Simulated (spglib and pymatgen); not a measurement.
# Tm₃Al₂ structure problem

An unreduced description of a crystal follows.

```cif
data_Al8Tm12
_chemical_formula_sum 'Al8 Tm12'
_space_group_name_H-M_alt 'P 1'
_space_group_IT_number 1
_cell_length_a 8.07445
_cell_length_b 7.50120
_cell_length_c 13.66241
_cell_angle_alpha 56.699
_cell_angle_beta 126.228
_cell_angle_gamma 90.000
loop_
_space_group_symop_operation_xyz
  'x, y, z'
loop_
_atom_site_label
_atom_site_type_symbol
_atom_site_fract_x
_atom_site_fract_y
_atom_site_fract_z
_atom_site_occupancy
Al1 Al 0.95225 0.33658 0.89101 1
Al2 Al 0.18983 0.09900 0.62859 1
Al3 Al 0.18983 0.49554 0.62859 1
Al4 Al 0.95225 0.73312 0.89101 1
Al5 Al 0.71467 0.33658 0.39101 1
Al6 Al 0.71467 0.73312 0.39101 1
Al7 Al 0.95225 0.09900 0.12859 1
Al8 Al 0.95225 0.49554 0.12859 1
Tm1 Tm 0.95225 0.21424 0.71162 1
Tm2 Tm 0.95225 0.61788 0.30798 1
Tm3 Tm 0.54861 0.61788 0.80798 1
Tm4 Tm 0.45225 0.66606 0.50980 1
Tm5 Tm 0.35589 0.21424 0.21162 1
Tm6 Tm 0.25591 0.76423 0.16163 1
Tm7 Tm 0.64859 0.06789 0.85797 1
Tm8 Tm 0.95225 0.76423 0.66163 1
Tm9 Tm 0.95225 0.06789 0.35797 1
Tm10 Tm 0.45225 0.66606 0.00980 1
Tm11 Tm 0.45225 0.16606 0.00980 1
Tm12 Tm 0.45225 0.16606 0.50980 1
```

### Question
Determine the space group and list the independent atoms.

### Answer
Tetragonal, point group 4/mmm, Pearson symbol tP20; the primitive cell holds 20 atoms. Sites, in one of the equivalent choices of origin:

Space group P4₂/mnm (No. 136); a = 8.074 Å, b = 8.074 Å, c = 7.501 Å, α = 90.00°, β = 90.00°, γ = 90.00°

```csv
atom,site,symmetry,x,y,z
Tm,4d,-4..,0.0000,0.5000,0.2500
Tm,4f,m.2m,0.3482,0.3482,0.0000
Tm,4g,m.2m,0.2982,0.2982,0.5000
Al,8j,..m,0.1188,0.1188,0.1983
```

Coordinates from mp-982635 of the Materials Project (computed, not measured). (spglib and pymatgen; tolerance 0.01 Å.)
